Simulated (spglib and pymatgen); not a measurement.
**Er3(SiNi3)2: a form to analyse**

```cif
data_Er12Ni24Si8
_chemical_formula_sum 'Er12 Si8 Ni24'
_space_group_name_H-M_alt 'Im-3m'
_space_group_IT_number 229
_space_group_name_Hall '-I 4 2 3'
_cell_length_a 8.72502
_cell_length_b 8.72502
_cell_length_c 8.72502
_cell_angle_alpha 90.000
_cell_angle_beta 90.000
_cell_angle_gamma 90.000
loop_
_atom_site_label
_atom_site_type_symbol
_atom_site_symmetry_multiplicity
_atom_site_Wyckoff_symbol
_atom_site_fract_x
_atom_site_fract_y
_atom_site_fract_z
_atom_site_occupancy
Er1 Er 12 e 0.00000 0.00000 0.28388 1
Si1 Si 8 c 0.25000 0.25000 0.25000 1
Ni1 Ni 24 h 0.00000 0.33124 0.33124 1
```

**Question.** List the strongest reflections for Cu Kα1 radiation (λ = 1.54056 Å).

**Answer.** Simulated powder pattern, Cu Kα1, λ = 1.54056 Å (kinematic, ideal powder, no thermal factors, no anomalous dispersion; the 30 strongest lines at most, above 1 %, up to 2θ = 90°):

| 2θ (°) | d (Å) | I/Imax (%) | hkl |
|---|---|---|---|
| 20.34 | 4.363 | 7.7 | (200) |
| 24.98 | 3.562 | 22 | (211) |
| 28.92 | 3.085 | 17 | (220) |
| 32.42 | 2.759 | 42 | (310) |
| 35.62 | 2.519 | 33 | (222) |
| 38.58 | 2.332 | 33 | (321) |
| 41.36 | 2.181 | 26 | (400) |
| 43.99 | 2.057 | 100 | (330)+(411) |
| 53.51 | 1.711 | 5.1 | (431)+(510) |
| 57.84 | 1.593 | 16 | (521) |
| 59.92 | 1.542 | 8.6 | (440) |
| 61.97 | 1.496 | 14 | (433)+(530) |
| 63.97 | 1.454 | 11 | (600)+(442) |
| 65.94 | 1.415 | 22 | (532)+(611) |
| 71.69 | 1.315 | 20 | (622) |
| 75.42 | 1.259 | 4.8 | (444) |
| 77.26 | 1.234 | 4.7 | (710)+(550) |
| 79.08 | 1.210 | 2.1 | (640) |
| 80.90 | 1.187 | 22 | (633)+(552) |
| 82.70 | 1.166 | 1.6 | (642) |
| 84.50 | 1.146 | 11 | (730) |
| 88.08 | 1.108 | 9.9 | (651)+(732) |
| 89.86 | 1.091 | 1.4 | (800) |

Structure: Materials Project mp-1192164, relaxed with DFT. (spglib and pymatgen; tolerance 0.01 Å.)
